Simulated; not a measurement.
Conformers of C3H9N (SMILES CCCN), B3LYP-D3(BJ)/def2-TZVP minima from an xTB search, which can miss the lowest.
Conformer 1 (charge 0, multiplicity 1):
| atom | x (Å) | y (Å) | z (Å) |
|---|---|---|---|
| C | 1.7420 | -0.0264 | -0.0259 |
| C | 0.3194 | 0.1905 | 0.4828 |
| C | -0.7452 | -0.2095 | -0.5407 |
| N | -2.1354 | -0.0311 | -0.1266 |
| H | 2.4834 | 0.2655 | 0.7196 |
| H | 1.9303 | 0.5595 | -0.9289 |
| H | 1.9153 | -1.0767 | -0.2733 |
| H | 0.1764 | 1.2431 | 0.7500 |
| H | 0.1614 | -0.3844 | 1.4017 |
| H | -0.6091 | -1.2610 | -0.8119 |
| H | -0.5944 | 0.3622 | -1.4615 |
| H | -2.3152 | 0.9397 | 0.1050 |
| H | -2.3289 | -0.5714 | 0.7096 |
Conformer 2 (charge 0, multiplicity 1):
```
atom    x (Å)    y (Å)    z (Å)
----  -------  -------  -------
C     -1.7448   0.1175   0.2669
C     -0.4466  -0.0942  -0.5058
C      0.7926   0.1544   0.3439
N      2.0113  -0.0258  -0.4471
H     -1.8087  -0.5523   1.1279
H     -2.6161  -0.0685  -0.3630
H     -1.8177   1.1422   0.6395
H     -0.4128  -1.1190  -0.8926
H     -0.4084   0.5654  -1.3763
H      0.7482  -0.4903   1.2358
H      0.7789   1.1871   0.7044
H      2.8354   0.1702   0.1084
H      2.0888  -0.9867  -0.7618
```

Cores are frozen in the correlated methods. MP2 and its Hartree–Fock in cc-pVQZ are density fitted.

The values were computed with Gaussian orbitals. Each number belongs to the level named beside it.

The energy of conformer 2 above conformer 1 is E(conformer 2) − E(conformer 1). Total energies (hartree):

| level | conformer 2 | conformer 1 |
|---|---|---|
| HF/cc-pVTZ | -173.3518268 | -173.3518054 |
| MP2/cc-pVTZ | -174.1043525 | -174.1045918 |
| HF/cc-pVQZ | -173.3640231 | -173.3639487 |
| MP2/cc-pVQZ | -174.1642693 | -174.1643661 |
| CCSD(T)/cc-pVTZ | -174.1787651 | -174.1790832 |

Q: Work out the energy of conformer 2 above conformer 1 at the basis-set limit: extrapolate the MP2 correlation part as X⁻³, take Hartree–Fock from the larger set, and add the CCSD(T) − MP2 difference of cc-pVTZ.

A: 
1. Differences (1 hartree = 627.509 kcal/mol): HF/cc-pVTZ -0.013; MP2/cc-pVTZ 0.150; HF/cc-pVQZ -0.047; MP2/cc-pVQZ 0.061; CCSD(T)/cc-pVTZ 0.200.
2. Correlation parts, MP2 less HF: 0.164 in cc-pVTZ (X = 3), 0.107 in cc-pVQZ (X = 4).
3. Limit (4³·(0.107) − 3³·(0.164))/(4³ − 3³) = 0.067; with HF/cc-pVQZ it gives 0.020.
4. CCSD(T) less MP2 in cc-pVTZ: 0.050.
Result: 0.07 kcal/mol, against 0.15 at MP2/cc-pVTZ. It is an estimate of this method's limit, not of the exact value.
